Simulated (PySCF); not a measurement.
Gas-phase reaction: 2 SiCl3F + 3 Si → SiCl2F2 + 4 SiCl

Computed with PySCF (xtb for GFN2) and rigid-rotor harmonic-oscillator thermochemistry at 1 bar. † marks an energy on the PBE0/def2-TZVP geometry and frequencies; other levels use their own. CCSD(T) freezes the core. Open shells (unrestricted): Si (multiplicity 3, electronic degeneracy 9), SiCl (multiplicity 2, electronic degeneracy 4); the rest are closed-shell singlets. GFN2 has no spin-polarisation term. Spin-orbit splitting is ignored; it lowers the true energy and changes the entropy of Si, SiCl. B3LYP is the form with VWN-RPA correlation. CCSD(T) isn't extrapolated to the basis-set limit; its ΔH°(298 K) is -53.9 kJ in def2-SVP and -82.6 kJ in def2-TZVPP. The harmonic model lacks anharmonicity and excited electronic states, which grow with temperature; levels with a mode under 35 cm⁻¹ are left out.

ΔH° and ΔS° at 298 K: B3LYP/def2-TZVP† -163 kJ, 108 J/K; BLYP/def2-TZVP† -198 kJ, 108 J/K; CCSD(T)/def2-SVP† -54 kJ, 108 J/K; GFN2-xTB -348 kJ, 105 J/K.

### Question
With the heat capacities included, give log10 K (1 bar) at 600, 800, 1400, 1800, 2000 K from B3LYP/def2-TZVP†, BLYP/def2-TZVP†, CCSD(T)/def2-SVP†, GFN2-xTB.

### Answer
| T (K) | B3LYP/def2-TZVP† | BLYP/def2-TZVP† | CCSD(T)/def2-SVP† | GFN2-xTB |
|---|---|---|---|---|
| 600 | 19.7 | 22.7 | 10.2 | 35.6 |
| 800 | 16.0 | 18.2 | 8.8 | 27.9 |
| 1400 | 11.0 | 12.3 | 6.9 | 17.7 |
| 1800 | 9.4 | 10.5 | 6.3 | 14.6 |
| 2000 | 8.9 | 9.8 | 6.0 | 13.5 |
